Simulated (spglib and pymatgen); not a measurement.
Space group F-43m (No. 216); a = b = c = 7.0789 Å, α = β = γ = 90.00°

```csv
atom,site,symmetry,x,y,z
Nd,4d,-43m,0.7500,0.7500,0.7500
In,4a,-43m,0.0000,0.0000,0.0000
Ni,16e,.3m,0.3735,0.3735,0.3735
```

Question: List the strongest reflections for Cu Kα1 radiation (λ = 1.54056 Å).

Answer: Simulated powder pattern, Cu Kα1, λ = 1.54056 Å (kinematic, ideal powder, no thermal factors, no anomalous dispersion; the 30 strongest lines at most, above 1 %, up to 2θ = 90°):

```
2θ (°)  d (Å)  I/Imax (%)          hkl
------  -----  ----------  -----------
21.73   4.087         5.5        (111)
35.85   2.503          55        (220)
42.31   2.134         100        (311)
44.29   2.043          20        (222)
56.63   1.624         1.6        (331)
64.43   1.445          19        (422)
68.86   1.362          30  (511)+(333)
75.98   1.251          22        (440)
80.14   1.197         1.3        (531)
86.98   1.119         8.6        (620)
```

Coordinates from mp-1206218 of the Materials Project (computed, not measured). Worked out with spglib and pymatgen to 0.01 Å.
